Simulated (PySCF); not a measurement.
Gas-phase reaction: Ge3H8 + 5 GeF4 → 4 GeH2F2 + 4 GeF3

Energies from PySCF, thermal terms from the rigid-rotor harmonic-oscillator model, ideal gas at 1 bar. † marks an energy on the PBE0/def2-TZVP geometry and frequencies; other levels use their own. CCSD(T) freezes the core. 6-31G* has spherical d functions here. Open shells (unrestricted): GeF3 (multiplicity 2); the rest are closed-shell singlets. B3LYP is the form with VWN-RPA correlation. Ge: all electrons, no relativistic terms. GeH2F2, GeF3: computed as isolated molecules; such fragments, hydroxides, amides, oligomers or adducts are transient or little studied in the gas. CCSD(T) isn't extrapolated to the basis-set limit.

| level | ΔH°(298 K), kJ |
|---|---|
| B3LYP/6-31G* | 486 |
| CCSD(T)/def2-SVP† | [?] |
| M06-2X/def2-TZVP† | 525 |
| PBE0/def2-QZVP† | 517 |
| LDA/def2-TZVP† | [?] |

Question: Complete the blanks.

Answer: 
- CCSD(T)/def2-SVP†, ΔH°(298 K), kJ: 597
- LDA/def2-TZVP†, ΔH°(298 K), kJ: 578
